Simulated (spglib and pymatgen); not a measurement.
Space group Fd-3m, origin choice 1 (No. 227); a = 10.7523 Å, b = 10.7523 Å, c = 10.7523 Å, α = 90.00°, β = 90.00°, γ = 90.00°

```
atom  site  symmetry       x       y       z
----  ----  --------  ------  ------  ------
Zn      8a      -43m  0.0000  0.0000  0.0000
In     16d      .-3m  0.6250  0.6250  0.6250
S      32e       .3m  0.3794  0.3794  0.3794
```

Question: List the spots of the zero-order Laue zone for the beam along [100].

Answer: one of each Friedel pair, out to 0.59 1/Å (kinematic intensities, thin crystal, no double diffraction; above 0.5 % of the strongest):

| hkl | g (1/Å) | d (Å) | I (%) |
|---|---|---|---|
| 022 | 0.263 | 3.802 | 4.7 |
| 0 2 -2 | 0.263 | 3.802 | 4.7 |
| 040 | 0.372 | 2.688 | 100 |
| 004 | 0.372 | 2.688 | 100 |
| 044 | 0.526 | 1.901 | 98 |
| 0 4 -4 | 0.526 | 1.901 | 98 |
| 062 | 0.588 | 1.700 | 1.4 |
| 0 6 -2 | 0.588 | 1.700 | 1.4 |
| 026 | 0.588 | 1.700 | 1.4 |
| 0 2 -6 | 0.588 | 1.700 | 1.4 |

The structure is the DFT-relaxed one (GGA, GGA+U or r2SCAN) of Materials Project entry mp-22052. By spglib and pymatgen, symprec 0.01 Å.
